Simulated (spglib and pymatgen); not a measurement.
Zr5Sb3S: one structure

A powder of Zr$_{5}$Sb$_{3}$S is hexagonal.

Simulated powder pattern, Mo Kα, λ = 0.71073 Å (kinematic, ideal powder, no thermal factors, no anomalous dispersion; the 18 strongest lines at most, above 1 %, up to 2θ = 45°):

```json
[
 {"2θ (°)": "13.38", "I/Imax (%)": "21"},
 {"2θ (°)": "14.75", "I/Imax (%)": "16"},
 {"2θ (°)": "16.21", "I/Imax (%)": "100"},
 {"2θ (°)": "16.52", "I/Imax (%)": "89"},
 {"2θ (°)": "16.74", "I/Imax (%)": "51"},
 {"2θ (°)": "17.44", "I/Imax (%)": "8.9"},
 {"2θ (°)": "21.25", "I/Imax (%)": "26"},
 {"2θ (°)": "23.60", "I/Imax (%)": "17"},
 {"2θ (°)": "25.05", "I/Imax (%)": "30"},
 {"2θ (°)": "25.35", "I/Imax (%)": "8.7"},
 {"2θ (°)": "26.95", "I/Imax (%)": "12"},
 {"2θ (°)": "28.63", "I/Imax (%)": "11"},
 {"2θ (°)": "30.00", "I/Imax (%)": "8.3"},
 {"2θ (°)": "30.53", "I/Imax (%)": "9.3"},
 {"2θ (°)": "31.23", "I/Imax (%)": "17"},
 {"2θ (°)": "31.89", "I/Imax (%)": "16"},
 {"2θ (°)": "37.12", "I/Imax (%)": "8.6"},
 {"2θ (°)": "42.09", "I/Imax (%)": "8.9"}
]
```

Question: Index the lines and give the lattice centring and cell parameters.

Answer: Centring P, a = 8.456 Å, b = 8.456 Å, c = 6.101 Å, α = 90.00°, β = 90.00°, γ = 120.00°. Lines: 13.38° (0002), 14.75° (2 1 -3 0), 16.21° (2 1 -3 1), 16.52° (1 1 -2 2), 16.74° (3 0 -3 0), 17.44° (2 0 -2 2), 21.25° (3 1 -4 1), 23.60° (2 2 -4 2), 25.05° (2 1 -3 3), 25.35° (3 2 -5 1), 26.95° (0004), 28.63° (3 1 -4 3), 30.00° (3 3 -6 1), 30.53° (4 2 -6 1), 31.23° (5 0 -5 2), 31.89° (3 0 -3 4), 37.12° (2 1 -3 5), 42.09° (5 3 -8 2)+(7 0 -7 2). The structure behind the pattern has space group P6₃/mcm (No. 193); the lines alone need not fix it.

Coordinates from mp-1189323 of the Materials Project (computed, not measured). By spglib and pymatgen, symprec 0.01 Å.
